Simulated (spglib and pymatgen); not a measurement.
Space group P4/mbm (No. 127); a = 7.993 Å, b = 7.993 Å, c = 3.796 Å, α = 90.00°, β = 90.00°, γ = 90.00°

```csv
atom,site,symmetry,x,y,z
Nd,4h,m.2m,0.3242,0.1758,0.5000
Pd,4g,m.2m,0.1229,0.3771,0.0000
Pb,2a,4/m..,0.0000,0.0000,0.0000
```

Describe the stacking of atomic layers parallel to (101) and the surface mesh of an ideal cut.

Surface mesh 7.993 Å × 8.848 Å, angle 90.0°, area 70.72 Å². The stacking repeats (up to a lateral shift) every 3.429 Å. Layers (atoms within 0.1 Å grouped), per mesh:

| layer | height (Å) | atoms | gap to next (Å) |
|---|---|---|---|
| 1 | 0.00 | Nd | 0.18 |
| 2 | 0.18 | Pd | 0.42 |
| 3 | 0.60 | Pb | 0.42 |
| 4 | 1.02 | Pd | 0.18 |
| 5 | 1.21 | Nd | 0.51 |
| 6 | 1.71 | Nd | 0.18 |
| 7 | 1.90 | Pd | 0.42 |
| 8 | 2.32 | Pb | 0.42 |
| 9 | 2.74 | Pd | 0.18 |
| 10 | 2.92 | Nd | 0.51 |

The structure is the DFT-relaxed one (GGA, GGA+U or r2SCAN) of Materials Project entry mp-1205552. Worked out with spglib and pymatgen to 0.01 Å.
